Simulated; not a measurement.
**Debugging a many-body input for MoS2 (2H monolayer)**

Aim: the lowest exciton of MoS2 (2H monolayer). The first input has a fault.

Main program and level: unnamed code; Bethe-Salpeter equation with static RPA screening on PBE, plane waves, PAW.

**1. The structure**

The cell holds 3 atoms: 1 Mo and 2 S. Its edges and angles: a = 3.185 Å, b = 3.185 Å, c = 29.500 Å, α = 90.0°, β = 90.0°, γ = 120.0°. Vacuum lies along c.

The structure was relaxed with PBE. The runs that relaxed it are not among those shown. The default PAW set here is soft_2. Its files were made with PBE. The Coulomb interaction is cut off across the vacuum.

**2. First try**

input.yaml

```yaml
crystal:
  lattice:
    - [3.1845368756, 0.0, 0.0]
    - [-1.5922684378, 2.7578898336, 0.0]
    - [0.0, 0.0, 29.5]
  atoms:
    - { symbol: Mo, position: [0.3333333333, 0.6666666667, 0.5] }
    - { symbol: S, position: [0.6666666667, 0.3333333333, 0.5529685483] }
    - { symbol: S, position: [0.6666666667, 0.3333333333, 0.4470314517] }
  periodic: [true, true, false]
kpoints:
  mp_grid: { grid: [9, 9, 1] }
hamiltonian:
  xc: pbe
scf:
  occupations: { method: fixed }
gw:
  n_empty_bands: 273
  ecut_chi: 60
  qp_bands: [v2, c2]
  qp_kpoints: band_edges
  screening: { model: contour_deformation }
  bse: { transition_bands: [v3, v1] }
```

On the command line:

```
dft run input.yaml --threads 3 --pin off --max-ram 64512MiB --backend cuda --events-out ev --progress --plain --runs-dir out --devices 1 --max-vram 24GiB  # rebuilt from the run's record
```

Numbers of over 12 decimals in the logs are rounded to 6 here.

The log of the run:

```text
Error: inconsistent input (gw.bse.transition_bands): [v3, v1] must straddle the occupied bands, of which v1 is the highest — the excitonic basis needs ≥ 1 valence and ≥ 1 conduction band; widen the window across the gap
```

The job ended after 0.08 s (3 threads of AMD EPYC 7R13 (Zen 3), shared host; peak memory 0.09 GiB).

**Diagnosis.**

The run ended with an error.

The program's message: “Error: inconsistent input (gw.bse.transition_bands): [v3, v1] must straddle the occupied bands, of which v1 is the highest — the excitonic basis needs ≥ 1 valence and ≥ 1 conduction band; widen the wi …”

The fault: exciton window without empty bands. An electron-hole pair needs filled and empty bands in the window.

**3. A better input**

Optical absorption needs the electron-hole interaction, solved here in a basis of vertical transitions on the mesh. The screening is rebuilt for this mesh, statically, with 148 empty bands and 100 eV, which need not match the G0W0 run that gave the shift.

input.yaml, the sections that differ from step 2:

```yaml
kpoints:
  mp_grid: { grid: [18, 18, 1] }
gw:
  n_empty_bands: 148
  ecut_chi: 100
  qp_bands: [v1, c1]
  qp_kpoints: []
  bse:
    transition_bands: [v5, c4]
    qp_source: scissors
    spin: both
    broadening: 0.05
    e_max: 6
    de: 0.05
    n_excitons: 12
    scissors: 0.731
# crystal, hamiltonian, scf: as in step 2
```

The log of the run:

```text
GPUs: using 1 of 1 available (devices: 1).
[...]
device memory: the entry about to start is reckoned to put 2.4 GiB on a device that reports 58.7 GiB free (of which the cap on the GPU budget leaves the run 24.0 GiB)
GPU FFT provider: cuFFT
GPU libraries: cuBLAS 13.8.2, cuFFT 12.4.0, cuSOLVER 12.3.4
Crystal: 3 atoms, lattice volume = 259.087 Å³
Basis set: ecut = 420 eV, 5127 PW (Γ)
Bands: 17, of which v1, the nominal top of the filled ones, is band 13 counted from 1 (12 counted from 0)
Symmetry: 12 space group operations
[...]
k-points: 37 of 324 (time reversal used)
[...]
GPU buffer pool allocated for 115200 grid points (all kernels)
GPU transforms: local potential and band sums: pruned to the plane-wave sphere, on 24×24×200
[...]
SCF iter   1: F=—  HF=-6762.806349 eV  |F-HF|=—  |Δ(HF+E_count)|=         —  Δρ=2.45e-3  dr2=4.74e-3  ethr=1.77e-3  ⟨swp⟩=7.7  Hψ=4357  notcnv=0  defer=66
[...]
no quasiparticle row is asked (gw.qp_kpoints: []): no self-energy is formed
--- BSE, the full Hamiltonian: transition bands 9..17 (1-based), QP source scissors Δ = 0.7310 eV, η = 0.0500 eV ---
  direct gap over the transition bands E_g = 2.4064 eV
  independent-particle ε₂ (isotropic): the first peak in photon energy that reaches 0.5 of the largest value on the photon grid stands at 3.6000 eV
  singlet: D = 6484 transitions (at most N_k N_v N_c = 324·6·4), matrices of 56.06 MB by symmetry, their asymmetry as assembled 3.08e-13
    solver: dense (6484 poles)
    ε₂ (isotropic): the first peak in photon energy that reaches 0.5 of the largest value on the photon grid stands at 2.6000 eV
    lowest excitons Ω (binding E_g − Ω): Ω1 = 1.8782 eV (0.5282 eV) Ω2 = 1.8782 eV (0.5282 eV) Ω3 = 2.1059 eV (0.3005 eV)
  triplet (exchange-off; dark — its exciton energies are the physical product): D = 6484 transitions (at most N_k N_v N_c = 324·6·4), matrices of 56.06 MB by symmetry, their asymmetry as assembled 3.08e-13
    solver: dense (6484 poles)
[...]
[key lines of the parts left out:]
SCF converged after 7 iterations
Free energy (F): -6762.816030 eV
Fermi energy:    -5.940024 eV
```

The job ended after 2.5 min (1 × NVIDIA H100 80GB HBM3 (shared by 3 runs) with 3 threads; peak memory 3.9 GiB; 5.9 min of CPU time).

Reading the cycles: dr2 is the Hartree energy of the density residual (eV), the measure of convergence; HF is the Harris–Foulkes estimate of the energy, which meets the free energy F at convergence.

This step gave:

```yaml
lowest_singlet_exciton: 1.878 eV
binding_of_the_lowest_state_below_the_direct_gap: 0.5282 eV
first_strong_exciton_over_a_fiftieth_of_the_strongest_listed: 1.878 eV
direct_gap_of_the_transition_levels: 2.406 eV
transitions_in_the_window: 6484
lowest_triplet_exciton: 1.840 eV
triplet_binding: 0.5668 eV
```

The lowest singlet stands at 1.878 eV, 0.528 eV under the least direct gap on its mesh.

**4. What came out**

- first try: refused after 0.08 s
- better run: lowest singlet 1.88 eV (18×18×1 mesh, bands v5 to c4, scissors 0.731 eV, screening to 100 eV, broadening 0.05 eV)

In words: Without the fault the step runs. The lowest singlet lies at 1.878 eV, 0.528 eV below the direct gap of 2.406 eV and is bright. The many-body steps are scalar-relativistic: spin-orbit coupling is not in them.

[Paths, hosts, dates, memory and timing lines, banners, echoed tables and standing remarks are left out of the program output.]

[Logs are printed without paths, hosts, clocks, repeated set-up lines and the standing remarks that a program may print on its own settings, such as how far it seeks lower states.]

[Runs of the session that timed out or met a known fault of the program may be left out.]

[Cells called generated may have been cut or substituted from an entry of the Crystallography Open Database or the Materials Project.]

[Hosts, paths, dates, database ids (printed as entryN), source tags and the programs' standing remarks are cut or masked in the printed files.]
